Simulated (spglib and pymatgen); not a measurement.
YbZn11: tetragonal, a = 10.6738 Å, b = 10.6738 Å, c = 6.8427 Å, α = 90.00°, β = 90.00°, γ = 90.00°.

Question: Give the spacings of the planes (323) and (211) and the angle between them.

Answer: d(323) = 1.807 Å, d(211) = 3.915 Å, angle between normals 18.2°; both lie in the zone [-1 3 -1].

Question: Compute d for (321) and (-1 0 2) and their interplanar angle.

Answer: d(321) = 2.717 Å, d(-1 0 2) = 3.258 Å, angle between normals 81.7°; both lie in the zone [4 -7 2].

Question: Compute d for (-1 2 0) and (3 -1 0) and their interplanar angle.

Answer: d(-1 2 0) = 4.773 Å, d(3 -1 0) = 3.375 Å, angle between normals 135.0°; both lie in the zone [0 0 -1].

Structure: Materials Project mp-864767, relaxed with DFT. Analysis: spglib and pymatgen, 0.01 Å.
